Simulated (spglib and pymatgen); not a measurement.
# BaEr2O4 in Pnma

Space group Pnma (No. 62); a = 10.363 Å, b = 3.418 Å, c = 12.016 Å, α = 90.00°, β = 90.00°, γ = 90.00°

```tsv
atom	site	symmetry	x	y	z
Ba	4c	.m.	0.2468	0.2500	0.3502
Er	4c	.m.	0.0779	0.2500	0.6083
Er	4c	.m.	0.0728	0.2500	0.1105
O	4c	.m.	0.2094	0.7500	0.1557
O	4c	.m.	0.1135	0.7500	0.4827
O	4c	.m.	0.4808	0.2500	0.2174
O	4c	.m.	0.0691	0.2500	0.9263
```

All O atoms are moved by 0.15 Å along [100], the rest is kept.

Problem. Which space group has the crystal after this change?

Solution. Orthorhombic, point group mm2 (order 4, from 8), Pearson symbol oP28. Geometry alone; nothing is said of energy. Sites in one of the equivalent settings:

Space group Pmc2₁ (No. 26); a = 3.418 Å, b = 12.016 Å, c = 10.363 Å, α = β = γ = 90.00°

```json
[
 {"atom": "Ba", "site": "2b", "symmetry": "m..", "x": "0.5000", "y": "0.1002", "z": "0.7532"},
 {"atom": "Ba", "site": "2a", "symmetry": "m..", "x": "0.0000", "y": "0.3998", "z": "0.2468"},
 {"atom": "Er", "site": "2b", "symmetry": "m..", "x": "0.5000", "y": "0.6417", "z": "0.4221"},
 {"atom": "Er", "site": "2a", "symmetry": "m..", "x": "0.0000", "y": "0.1417", "z": "0.0779"},
 {"atom": "Er", "site": "2b", "symmetry": "m..", "x": "0.5000", "y": "0.1395", "z": "0.4272"},
 {"atom": "Er", "site": "2a", "symmetry": "m..", "x": "0.0000", "y": "0.6395", "z": "0.0728"},
 {"atom": "O", "site": "2b", "symmetry": "m..", "x": "0.5000", "y": "0.5943", "z": "0.1949"},
 {"atom": "O", "site": "2a", "symmetry": "m..", "x": "0.0000", "y": "0.0943", "z": "0.2761"},
 {"atom": "O", "site": "2b", "symmetry": "m..", "x": "0.5000", "y": "0.2673", "z": "0.0990"},
 {"atom": "O", "site": "2a", "symmetry": "m..", "x": "0.0000", "y": "0.2327", "z": "0.8720"},
 {"atom": "O", "site": "2b", "symmetry": "m..", "x": "0.5000", "y": "0.0326", "z": "0.0048"},
 {"atom": "O", "site": "2a", "symmetry": "m..", "x": "0.0000", "y": "0.5326", "z": "0.4663"},
 {"atom": "O", "site": "2b", "symmetry": "m..", "x": "0.5000", "y": "0.3237", "z": "0.4164"},
 {"atom": "O", "site": "2a", "symmetry": "m..", "x": "0.0000", "y": "0.1763", "z": "0.5546"}
]
```

Structure: Materials Project mp-1193827, relaxed with DFT. (spglib and pymatgen; tolerance 0.01 Å.)
